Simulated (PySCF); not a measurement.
Gas-phase reaction: 4 SiHI3 + 3 Si → 3 SiI4 + 4 SiH

Energies from PySCF, thermal terms from the rigid-rotor harmonic-oscillator model, ideal gas at 1 bar. † marks an energy on the PBE0/def2-TZVP geometry and frequencies. MP2 freezes the core. Open shells (unrestricted): Si (multiplicity 3), SiH (multiplicity 2); the rest are closed-shell singlets. Spin-orbit splitting is ignored; it lowers the true energy and changes the entropy of Si, SiH. I: scalar-relativistic def2 core potential, no spin-orbit coupling. MP2 isn't extrapolated to the basis-set limit.

PBE0/def2-SVP† gives ΔH°(298 K) = 121 kJ.

**Question.** What do LDA/def2-TZVP†, MP2/def2-SVP†, PBE/def2-TZVP† give?

**Answer.** LDA/def2-TZVP†: 89 kJ; MP2/def2-SVP†: 151 kJ; PBE/def2-TZVP†: 98 kJ. For scale, ΔH°(298 K) is 121 kJ at this level, 91 kJ at ωB97M-V/def2-TZVP†, and runs from 85 to 219 kJ over the 17 levels computed.
